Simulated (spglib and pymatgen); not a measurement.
```
CELL_PARAMETERS angstrom
     10.44696     0.00000     0.00000
      0.00000     5.98433     0.00000
      0.00000     0.00000     4.93003
ATOMIC_POSITIONS crystal
  Li 0.00000 0.00000 0.00000
  Li 0.50000 0.50000 0.50000
  Li 0.00000 0.50000 0.00000
  Li 0.50000 0.00000 0.50000
  Ni 0.72800 0.75000 0.00630
  Ni 0.22800 0.75000 0.49370
  Ni 0.27200 0.25000 0.99370
  Ni 0.77200 0.25000 0.50630
  As 0.40620 0.75000 0.93560
  As 0.90620 0.75000 0.56440
  As 0.59380 0.25000 0.06440
  As 0.09380 0.25000 0.43560
  O  0.90360 0.75000 0.21810
  O  0.40360 0.75000 0.28190
  O  0.09640 0.25000 0.78190
  O  0.59640 0.25000 0.71810
  O  0.94250 0.25000 0.29510
  O  0.44250 0.25000 0.20490
  O  0.05750 0.75000 0.70490
  O  0.55750 0.75000 0.79510
  O  0.33010 0.52790 0.77290
  O  0.83010 0.97210 0.72710
  O  0.33010 0.97210 0.77290
  O  0.83010 0.52790 0.72710
  O  0.16990 0.47210 0.27290
  O  0.66990 0.02790 0.22710
  O  0.16990 0.02790 0.27290
  O  0.66990 0.47210 0.22710
```

Question: Convert this structure to an XYZ file.

Answer: 
```xyz
28
Lattice="10.4470 0.0000 0.0000 0.0000 5.9843 0.0000 0.0000 0.0000 4.9300" Properties=species:S:1:pos:R:3 pbc="T T T"
Li     0.0000     0.0000     0.0000
Li     5.2235     2.9922     2.4650
Li     0.0000     2.9922     0.0000
Li     5.2235     0.0000     2.4650
Ni     7.6054     4.4882     0.0311
Ni     2.3819     4.4882     2.4340
Ni     2.8416     1.4961     4.8990
Ni     8.0651     1.4961     2.4961
As     4.2436     4.4882     4.6125
As     9.4670     4.4882     2.7825
As     6.2034     1.4961     0.3175
As     0.9799     1.4961     2.1475
O      9.4399     4.4882     1.0752
O      4.2164     4.4882     1.3898
O      1.0071     1.4961     3.8548
O      6.2306     1.4961     3.5403
O      9.8463     1.4961     1.4549
O      4.6228     1.4961     1.0102
O      0.6007     4.4882     3.4752
O      5.8242     4.4882     3.9199
O      3.4485     3.1591     3.8104
O      8.6720     5.8174     3.5846
O      3.4485     5.8174     3.8104
O      8.6720     3.1591     3.5846
O      1.7749     2.8252     1.3454
O      6.9984     0.1670     1.1196
O      1.7749     0.1670     1.3454
O      6.9984     2.8252     1.1196
```

The structure is the DFT-relaxed one (GGA, GGA+U or r2SCAN) of Materials Project entry mp-22243. Worked out with spglib and pymatgen to 0.01 Å.
